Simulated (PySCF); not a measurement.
Gas-phase reaction: 2 Al + 3 CH2CHF + 2 C3H6 (propylene) = 2 Al(CH3)3 + 3 C2HF

Computed with PySCF and rigid-rotor harmonic-oscillator thermochemistry at 1 bar. † marks an energy on the PBE0/def2-TZVP geometry and frequencies. MP2 freezes the core. Open shells (unrestricted): Al (multiplicity 2); the rest are closed-shell singlets. Spin-orbit splitting is ignored; it lowers the true energy and changes the entropy of Al. B3LYP is the form with VWN-RPA correlation. MP2 isn't extrapolated to the basis-set limit.

```tsv
level	ΔH°(298 K), kJ
B3LYP/def2-TZVP†	(withheld)
M06-2X/def2-TZVP†	(withheld)
MP2/def2-SVP†	-93
MP2/def2-TZVPP†	-130
ωB97M-V/def2-TZVP†	-93
```

### Question
What belongs in the gaps?

### Answer

- B3LYP/def2-TZVP†, ΔH°(298 K), kJ: -36
- M06-2X/def2-TZVP†, ΔH°(298 K), kJ: -122
